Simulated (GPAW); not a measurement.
## Work function of 1T-TiSTe monolayer at several levels

Wanted: work functions and dipole of 1T-TiSTe monolayer, with the cost of each level.

Program: GPAW 26.7.0. Level of theory: GPAW, PAW setups; layer in a repeated cell with vacuum, relaxation of atoms and in-plane cell, in the first sound run; inputs show where later runs differ. Results are calculated unless marked as measured.

## (1) Set-up

The cell holds 3 atoms: 1 Te, 1 Ti and 1 S. Cell: a = 3.580 Å, b = 3.580 Å, c = 17.372 Å, α = 90.0°, β = 90.0°, γ = 120.0°. Vacuum lies along c.

As a file:

```cif
data_structure
_symmetry_space_group_name_H-M 'P 1'
_symmetry_Int_Tables_number 1
_cell_length_a 3.5800
_cell_length_b 3.5800
_cell_length_c 17.3717
_cell_angle_alpha 90.000
_cell_angle_beta 90.000
_cell_angle_gamma 120.000
_cell_volume 192.81
loop_
_atom_site_label
_atom_site_type_symbol
_atom_site_fract_x
_atom_site_fract_y
_atom_site_fract_z
_atom_site_occupancy
Te1 Te 0.66667 0.33333 0.40295 1
Ti2 Ti 0.00000 0.00000 0.51507 1
S3 S 0.33333 0.66667 0.59705 1
```

## (2) Relaxing the atoms

Forces are removed first; all later runs use this geometry.

Contents of run.py:

```python
import json
import numpy as np
from ase import Atoms
from ase.filters import FrechetCellFilter
from ase.optimize import BFGS
from gpaw import GPAW, PW

slab = Atoms(
    ['Te', 'Ti', 'S'],
    positions=[
        [1.79000, 1.03346, 7.00000],
        [0.00000, 0.00000, 8.94768],
        [-0.00000, 2.06691, 10.37175]],
    cell=[[3.58, 0.0, 0.0], [-1.79, 3.10037, 0.0], [0.0, 0.0, 17.3717]],
    pbc=[True, True, True])

slab.calc = GPAW(mode=PW(600), xc='PBE', kpts={'size': (9, 9, 1), 'gamma': True},
                 occupations={'name': 'fermi-dirac', 'width': 0.05}, nbands='160%',
                 convergence={'density': 1e-05}, maxiter=200,
                 symmetry={'tolerance': 1e-3}, txt='slab.txt')
result = {}
# The in-plane cell is free; stress needs a cell that repeats along all three vectors
path = []
opt = BFGS(FrechetCellFilter(slab, mask=[1, 1, 0, 0, 0, 1]), maxstep=0.2)
opt.attach(lambda: path.append((slab.get_potential_energy(), slab.positions.tolist(), slab.get_forces().tolist())))
result['relaxed'] = bool(opt.run(fmax=0.02, steps=45))
result['path'] = path
result['cell'] = slab.cell.tolist()
print('in-plane lattice', slab.cell.cellpar().round(4)[[0, 1, 5]])
energy = slab.get_potential_energy()
fermi = slab.calc.get_fermi_level()
v = slab.calc.get_electrostatic_potential().mean((0, 1)) - fermi
n = slab.calc.get_pseudo_density().mean((0, 1))
L = slab.cell[2, 2]
z = np.arange(len(v)) * L / len(v)
low, high = slab.positions[:, 2].min(), slab.positions[:, 2].max()
below, above = np.interp([low - 4.8, high + 4.8], z, v)
slopes = [np.interp(x, z, np.gradient(v, z)) for x in (low - 4.8, high + 4.8)]
eps = np.array([[slab.calc.get_eigenvalues(k, s) for k in range(len(slab.calc.get_ibz_k_points()))]
                for s in range(slab.calc.get_number_of_spins())]) - fermi
top, bottom = eps[eps < 0].max(), eps[eps > 0].min()
dipole = slab.get_dipole_moment()[2]
print(f'energy {energy:.4f} eV, Fermi level {fermi:.4f} eV, dipole {dipole:.5f} e A')
print(f'potential 4.8 A off the faces, from the Fermi level: lower {below:.4f} eV, upper {above:.4f} eV')
print(f'slope of the potential there: lower {slopes[0]:.5f}, upper {slopes[1]:.5f} eV/A')
print(f'nearest levels on the mesh: {top:.4f} and {bottom:.4f} eV')
print('magnetic moment', round(slab.get_magnetic_moment(), 3))
result.update(energy=energy, fermi=fermi, dipole=dipole, below=below, above=above, slopes=slopes, edges=[top, bottom],
              z=z.tolist(), v=v.tolist(), n=n.tolist(), positions=slab.positions.tolist(),
              forces=slab.get_forces(apply_constraint=False).tolist(), moments=slab.get_magnetic_moments().tolist())
json.dump(result, open('result.json', 'w'))
```

The run is started by

```console
$ OMP_NUM_THREADS=1 OPENBLAS_NUM_THREADS=1 python run.py
```

Output:

```text
Step          Energy          fmax
BFGS:    0      -16.892500        1.478811
BFGS:    1      -16.943954        1.200604
BFGS:    2      -17.026986        0.427369
BFGS:    3      -17.032137        0.324213
BFGS:    4      -17.037536        0.191356
BFGS:    5      -17.042060        0.160600
BFGS:    6      -17.044180        0.164986
BFGS:    7      -17.046954        0.149293
BFGS:    8      -17.050006        0.114693
BFGS:    9      -17.052110        0.055282
BFGS:   10      -17.052633        0.017897
in-plane lattice [  3.5885   3.5885 120.    ]
energy -17.0474 eV, Fermi level -0.8027 eV, dipole -0.03665 e A
potential 4.8 A off the faces, from the Fermi level: lower 4.8200 eV, upper 4.9783 eV
slope of the potential there: lower -0.03417, upper -0.03404 eV/A
nearest levels on the mesh: -0.1060 and 0.0390 eV
magnetic moment 0.0
```

It took 10 min on 1 thread of Arm Neoverse N1, shared host; peak memory 0.32 GiB.

This step gave:

| Item | Value |
| --- | --- |
| dipole along the normal | -0.03665 e·Å |
| levels nearest the Fermi level on the mesh | -0.1060, 0.03897 eV from the Fermi level |

Table of electrostatic potential energy of an electron (without an applied field's), less the Fermi level, planar mean by z:

```csv
z (Å),"electrostatic potential energy of an electron (without an applied field's), less the Fermi level, planar mean (eV)"
0.0,4.90
0.5,4.88
1.0,4.86
1.5,4.85
2.0,4.83
2.5,4.81
3.0,4.80
3.5,4.78
4.0,4.75
4.5,4.70
5.0,4.56
5.5,4.00
6.0,1.81
6.5,-5.97
7.0,-19.2
7.5,-12.3
8.0,-3.08
8.5,-6.10
9.0,-13.2
9.5,-8.36
10.0,-12.8
10.5,-8.92
11.0,1.58
11.5,4.37
12.0,4.93
12.5,5.03
13.0,5.04
13.5,5.03
14.0,5.01
14.5,5.00
15.0,4.98
15.5,4.96
16.0,4.94
16.5,4.93
17.0,4.91
```

Table of pseudo valence density, planar mean by z:

```csv
z (Å),"pseudo valence density, planar mean (e/Å³)"
3.5,1.1e-4
4.0,4.5e-4
4.5,0.00186
5.0,0.00779
5.5,0.0321
6.0,0.117
6.5,0.275
7.0,0.130
7.5,0.301
8.0,0.281
8.5,0.471
9.0,1.11
9.5,0.617
10.0,0.407
10.5,0.341
11.0,0.173
11.5,0.0416
12.0,0.00834
12.5,0.00168
13.0,3.5e-4
13.5,7.3e-5
```

The relaxation lowered the energy of the cell by 0.161 eV (energies extrapolated to zero smearing; the optimiser's log prints free energies). The largest force left on a free atom is 0.018 eV/Å.

## (3) The slab's potential

With the geometry fixed, the planar mean of the potential gives the vacuum level on each side.

This step: GPAW, PAW setups; slab in vacuum (GPAW 26.7.0).

The cell differs from the one that the last finished run ended in (c 17.372 → 17.118 Å).

run.py: that of step 2 with these lines changed.

```diff
@@ -3,4 +3,2 @@
 from ase import Atoms
-from ase.filters import FrechetCellFilter
-from ase.optimize import BFGS
 from gpaw import GPAW, PW
@@ -10,21 +8,14 @@
     positions=[
-        [1.79000, 1.03346, 7.00000],
-        [0.00000, 0.00000, 8.94768],
-        [-0.00000, 2.06691, 10.37175]],
-    cell=[[3.58, 0.0, 0.0], [-1.79, 3.10037, 0.0], [0.0, 0.0, 17.3717]],
-    pbc=[True, True, True])
+        [1.79427, 1.03593, 7.00000],
+        [0.00000, -0.00000, 8.89797],
+        [0.00000, 2.07184, 10.11790]],
+    cell=[[3.58854, -0.0, 0.0], [-1.79427, 3.10777, 0.0], [0.0, 0.0, 17.1179]],
+    pbc=[True, True, False])
 
-slab.calc = GPAW(mode=PW(600), xc='PBE', kpts={'size': (9, 9, 1), 'gamma': True},
+slab.calc = GPAW(mode=PW(400), xc='PBE', kpts={'size': (9, 9, 1), 'gamma': True},
                  occupations={'name': 'fermi-dirac', 'width': 0.05}, nbands='160%',
                  convergence={'density': 1e-05}, maxiter=200,
+                 poissonsolver={'dipolelayer': 'xy'},
                  symmetry={'tolerance': 1e-3}, txt='slab.txt')
 result = {}
-# The in-plane cell is free; stress needs a cell that repeats along all three vectors
-path = []
-opt = BFGS(FrechetCellFilter(slab, mask=[1, 1, 0, 0, 0, 1]), maxstep=0.2)
-opt.attach(lambda: path.append((slab.get_potential_energy(), slab.positions.tolist(), slab.get_forces().tolist())))
-result['relaxed'] = bool(opt.run(fmax=0.02, steps=45))
-result['path'] = path
-result['cell'] = slab.cell.tolist()
-print('in-plane lattice', slab.cell.cellpar().round(4)[[0, 1, 5]])
 energy = slab.get_potential_energy()
```

Output:

```text
energy -16.9677 eV, Fermi level -0.7434 eV, dipole -0.02544 e A
potential 4.8 A off the faces, from the Fermi level: lower 4.6994 eV, upper 5.1082 eV
slope of the potential there: lower -0.00021, upper -0.00002 eV/A
nearest levels on the mesh: -0.1074 and 0.0394 eV
magnetic moment 0.0
```

Wall time 39 s (1 thread); peak memory 0.18 GiB.

Numbers from this step:

```
dipole along the normal                    : -0.02544 e·Å
levels nearest the Fermi level on the mesh : -0.1074, 0.03939 eV from the Fermi level
upper work function                        : 5.108 eV
lower work function                        : 4.699 eV
```

Electrostatic potential energy of an electron (without an applied field's), less the Fermi level, planar mean against z:

z (Å), electrostatic potential energy of an electron (without an applied field's), less the Fermi level, planar mean (eV) and a bar from the least value:
```
        0        4.9 ##############################
        1        4.7 ##############################
        2        4.7 ##############################
        3        4.7 ##############################
        4        4.7 #############################
        5        4.5 #############################
        6        0.9 #########################
        7      -19.8 
        8       -2.8 ####################
        9      -12.9 ########
       10      -14.4 #######
       11        2.5 ###########################
       12        5.0 ##############################
       13        5.1 ##############################
       14        5.1 ##############################
       15        5.1 ##############################
       16        5.1 ##############################
       17        5.0 ##############################
```

Pseudo valence density, planar mean against z:

```csv
z (Å),"pseudo valence density, planar mean (e/Å³)"
3,3.8e-5
4,6.2e-4
5,0.0107
6,0.147
7,0.120
8,0.280
9,1.09
10,0.373
11,0.136
12,0.00602
13,2.6e-4
14,1.1e-5
```

The potential is flat to 2.1e-4 eV/Å where it is read, so the vacuum is wide enough.

## (4) Self-consistent run: xc = "RPBE"

The same geometry under RPBE, to see how far the functional moves the levels against the vacuum.

run.py: that of step 3 with these lines changed.

```diff
@@ -14,3 +14,3 @@
 
-slab.calc = GPAW(mode=PW(400), xc='PBE', kpts={'size': (9, 9, 1), 'gamma': True},
+slab.calc = GPAW(mode=PW(400), xc='RPBE', kpts={'size': (9, 9, 1), 'gamma': True},
                  occupations={'name': 'fermi-dirac', 'width': 0.05}, nbands='160%',
```

Output:

```text
energy -15.9651 eV, Fermi level -0.6320 eV, dipole -0.02646 e A
potential 4.8 A off the faces, from the Fermi level: lower 4.5816 eV, upper 5.0070 eV
slope of the potential there: lower -0.00024, upper -0.00002 eV/A
nearest levels on the mesh: -0.1173 and 0.0418 eV
magnetic moment 0.0
```

It took 40 s on 1 thread; peak memory 0.18 GiB.

This step gave:

| Item | Value |
| --- | --- |
| dipole along the normal | -0.02646 e·Å |
| levels nearest the Fermi level on the mesh | -0.1173, 0.04177 eV from the Fermi level |
| upper work function | 5.007 eV |
| lower work function | 4.582 eV |

The electrostatic potential energy of an electron (without an applied field's), less the Fermi level, planar mean by z:

z (Å), electrostatic potential energy of an electron (without an applied field's), less the Fermi level, planar mean (eV) and a bar from the least value:
```
        0        4.8 ##############################
        1        4.6 #############################
        2        4.6 #############################
        3        4.6 #############################
        4        4.6 #############################
        5        4.3 #############################
        6        0.8 #########################
        7      -19.9 
        8       -2.9 ####################
        9      -13.1 ########
       10      -14.5 #######
       11        2.4 ###########################
       12        4.9 ##############################
       13        5.0 ##############################
       14        5.0 ##############################
       15        5.0 ##############################
       16        5.0 ##############################
       17        4.9 ##############################
```

The pseudo valence density, planar mean by z:

z (Å), pseudo valence density, planar mean (e/Å³) and a bar from the least value:
```
     0.00       0.00 
     0.43       0.00 
     0.86       0.00 
     1.28       0.00 
     1.93       0.00 
     2.35       0.00 
     2.78       0.00 
     3.21       0.00 
     3.64       0.00 
     4.07       0.00 
     4.49       0.00 
     4.92       0.01 
     5.56       0.05 #
     5.99       0.14 ####
     6.42       0.29 ########
     6.85       0.14 ####
     7.28       0.24 #######
     7.70       0.32 #########
     8.13       0.28 ########
     8.77       1.04 ##############################
     9.20       0.85 ########################
     9.63       0.48 ##############
    10.06       0.35 ##########
    10.48       0.34 ##########
    10.91       0.17 #####
    11.34       0.05 #
    11.98       0.01 
    12.41       0.00 
    12.84       0.00 
    13.27       0.00 
    13.69       0.00 
    14.12       0.00 
    14.55       0.00 
    14.98       0.00 
    15.62       0.00 
    16.05       0.00 
    16.48       0.00 
    16.90       0.00
```

Force by atom:

```csv
atom,x (eV/Å),y (eV/Å),z (eV/Å),size
Te1,0.000,0.000,-0.193,0.193
Ti2,0.000,0.000,-0.039,0.039
S3,0.000,0.000,0.231,0.231
```

The upper face's work function is 5.007 eV, against 5.108 eV in the first plane-wave PBE run at this geometry.

## (5) OptPBE vdW: xc = "optPBE-vdW"

The same geometry under optPBE-vdW, to see how far the functional moves the levels against the vacuum (the van der Waals functionals take revPBE setups).

run.py: that of step 4 with these lines changed.

```diff
@@ -14,3 +14,3 @@
 
-slab.calc = GPAW(mode=PW(400), xc='RPBE', kpts={'size': (9, 9, 1), 'gamma': True},
+slab.calc = GPAW(mode=PW(400), xc='optPBE-vdW', kpts={'size': (9, 9, 1), 'gamma': True},
                  occupations={'name': 'fermi-dirac', 'width': 0.05}, nbands='160%',
```

Output:

```text
energy -45.0773 eV, Fermi level -0.8782 eV, dipole -0.02569 e A
potential 4.8 A off the faces, from the Fermi level: lower 4.8914 eV, upper 5.3041 eV
slope of the potential there: lower -0.00033, upper -0.00001 eV/A
nearest levels on the mesh: -0.1370 and 0.0485 eV
magnetic moment 0.0
```

The job ended after 57 s (1 thread; peak memory 0.32 GiB).

This step gave:

* dipole along the normal: -0.02569 e·Å
* levels nearest the Fermi level on the mesh: -0.1370, 0.04851 eV from the Fermi level
* upper work function: 5.304 eV
* lower work function: 4.891 eV

Table of electrostatic potential energy of an electron (without an applied field's), less the Fermi level, planar mean by z:

z (Å), electrostatic potential energy of an electron (without an applied field's), less the Fermi level, planar mean (eV) and a bar from the least value:
```
      0.0        5.1 ##############################
      0.5        4.9 ##############################
      1.0        4.9 ##############################
      1.5        4.9 ##############################
      2.0        4.9 ##############################
      2.5        4.9 ##############################
      3.0        4.9 ##############################
      3.5        4.9 ##############################
      4.0        4.9 #############################
      4.5        4.8 #############################
      5.0        4.6 #############################
      5.5        3.9 ############################
      6.0        0.9 #########################
      6.5       -8.7 #############
      7.0      -19.8 
      7.5       -9.5 ############
      8.0       -2.8 ####################
      8.5       -7.9 ##############
      9.0      -12.9 ########
      9.5       -7.9 ##############
     10.0      -14.3 #######
     10.5       -5.9 #################
     11.0        2.6 ###########################
     11.5        4.7 #############################
     12.0        5.2 ##############################
     12.5        5.3 ##############################
     13.0        5.3 ##############################
     13.5        5.3 ##############################
     14.0        5.3 ##############################
     14.5        5.3 ##############################
     15.0        5.3 ##############################
     15.5        5.3 ##############################
     16.0        5.3 ##############################
     16.5        5.3 ##############################
     17.0        5.2 ##############################
```

The upper face's work function is 5.304 eV, against 5.108 eV in the first plane-wave PBE run at this geometry.

## (6) Self-consistent run: xc = "vdW-DF2"

The same geometry under vdW-DF2, to see how far the functional moves the levels against the vacuum (the van der Waals functionals take revPBE setups).

run.py: that of step 5 with these lines changed.

```diff
@@ -14,3 +14,3 @@
 
-slab.calc = GPAW(mode=PW(400), xc='optPBE-vdW', kpts={'size': (9, 9, 1), 'gamma': True},
+slab.calc = GPAW(mode=PW(400), xc='vdW-DF2', kpts={'size': (9, 9, 1), 'gamma': True},
                  occupations={'name': 'fermi-dirac', 'width': 0.05}, nbands='160%',
```

Output:

```text
energy -187.5664 eV, Fermi level -0.9378 eV, dipole -0.02691 e A
potential 4.8 A off the faces, from the Fermi level: lower 5.0045 eV, upper 5.4371 eV
slope of the potential there: lower -0.00059, upper 0.00005 eV/A
nearest levels on the mesh: -0.1648 and 0.0560 eV
magnetic moment 0.0
```

Wall time 55 s (1 thread); peak memory 0.32 GiB.

This step gave:

| Quantity | Value |
| --- | --- |
| dipole along the normal | -0.02691 e·Å |
| levels nearest the Fermi level on the mesh | -0.1648, 0.05602 eV from the Fermi level |
| upper work function | 5.437 eV |
| lower work function | 5.004 eV |

The upper face's work function is 5.437 eV, against 5.108 eV in the first plane-wave PBE run at this geometry.

## (7) Self-consistent run: xc = "revPBE"

The same geometry under revPBE, to see how far the functional moves the levels against the vacuum.

run.py: that of step 6 with these lines changed.

```diff
@@ -14,3 +14,3 @@
 
-slab.calc = GPAW(mode=PW(400), xc='vdW-DF2', kpts={'size': (9, 9, 1), 'gamma': True},
+slab.calc = GPAW(mode=PW(400), xc='revPBE', kpts={'size': (9, 9, 1), 'gamma': True},
                  occupations={'name': 'fermi-dirac', 'width': 0.05}, nbands='160%',
```

Output:

```text
energy -16.1039 eV, Fermi level -0.6464 eV, dipole -0.02609 e A
potential 4.8 A off the faces, from the Fermi level: lower 4.5899 eV, upper 5.0092 eV
slope of the potential there: lower -0.00023, upper -0.00002 eV/A
nearest levels on the mesh: -0.1146 and 0.0411 eV
magnetic moment 0.0
```

Elapsed: 39 s, on 1 thread; peak memory 0.18 GiB.

Numbers from this step:

```
dipole along the normal                    : -0.02609 e·Å
levels nearest the Fermi level on the mesh : -0.1146, 0.04105 eV from the Fermi level
upper work function                        : 5.009 eV
lower work function                        : 4.590 eV
```

The upper face's work function is 5.009 eV, against 5.108 eV in the first plane-wave PBE run at this geometry.

## (8) Self-consistent run: xc = "LDA"

The same geometry under LDA, to see how far the functional moves the levels against the vacuum.

run.py: that of step 7 with these lines changed.

```diff
@@ -14,3 +14,3 @@
 
-slab.calc = GPAW(mode=PW(400), xc='revPBE', kpts={'size': (9, 9, 1), 'gamma': True},
+slab.calc = GPAW(mode=PW(400), xc='LDA', kpts={'size': (9, 9, 1), 'gamma': True},
                  occupations={'name': 'fermi-dirac', 'width': 0.05}, nbands='160%',
```

Output:

```text
energy -18.9097 eV, Fermi level -1.0356 eV, dipole -0.02245 e A
potential 4.8 A off the faces, from the Fermi level: lower 5.0026 eV, upper 5.3628 eV
slope of the potential there: lower -0.00017, upper -0.00003 eV/A
nearest levels on the mesh: -0.0906 and 0.0350 eV
magnetic moment 0.0
```

Elapsed: 36 s, on 1 thread; peak memory 0.18 GiB.

Numbers from this step:

```yaml
dipole_along_the_normal: -0.02245 e·Å
levels_nearest_the_fermi_level_on_the_mesh: -0.09064, 0.03503 eV from the Fermi level
upper_work_function: 5.363 eV
lower_work_function: 5.003 eV
```

The upper face's work function is 5.363 eV, against 5.108 eV in the first plane-wave PBE run at this geometry.

(Continued in part 2 of 2.)

[Logs are printed without paths, hosts, clocks, repeated set-up lines and the standing remarks that a program may print on its own settings, such as how far it seeks lower states.]

[Hosts, paths, dates, database ids (printed as entryN), source tags and the programs' standing remarks are cut or masked in the printed files.]
